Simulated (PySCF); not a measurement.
Gas-phase reaction: Si₂H₆ + 2 SiF₄ + H₂ → 4 SiH₂F₂

Energies from PySCF, thermal terms from the rigid-rotor harmonic-oscillator model, ideal gas at 1 bar. † marks an energy on the PBE0/def2-TZVP geometry and frequencies; other levels use their own. CCSD(T) freezes the core. 6-31G* has spherical d functions here. All species are closed-shell singlets. B3LYP is the form with VWN-RPA correlation. CCSD(T) isn't extrapolated to the basis-set limit; its ΔH°(298 K) is 36.5 kJ in def2-SVP and 50.1 kJ in def2-TZVPP. The harmonic model lacks anharmonicity and excited electronic states, which grow with temperature; levels with a mode under 35 cm⁻¹ are left out. Internal rotation in Si₂H₆ is treated as a harmonic vibration of one conformer, which makes the entropy rough.

ΔH° and ΔS° at 298 K: B3LYP/6-31G* 51 kJ, 77 J/K; BLYP/def2-TZVP† 21 kJ, 78 J/K; CCSD(T)/def2-SVP† 37 kJ, 78 J/K; CCSD(T)/def2-TZVPP† 50 kJ, 78 J/K.

### Question
With the heat capacities included, give log10 K (1 bar) at 600, 1000, 1200, 1400, 2500 K from B3LYP/6-31G*, BLYP/def2-TZVP†, CCSD(T)/def2-SVP†, CCSD(T)/def2-TZVPP†.

### Answer
| T (K) | B3LYP/6-31G* | BLYP/def2-TZVP† | CCSD(T)/def2-SVP† | CCSD(T)/def2-TZVPP† |
|---|---|---|---|---|
| 600 | -0.8 | 1.9 | 0.5 | -0.6 |
| 1000 | 0.5 | 2.2 | 1.4 | 0.7 |
| 1200 | 0.8 | 2.2 | 1.6 | 1.0 |
| 1400 | 1.0 | 2.3 | 1.7 | 1.2 |
| 2500 | 1.5 | 2.2 | 1.9 | 1.6 |
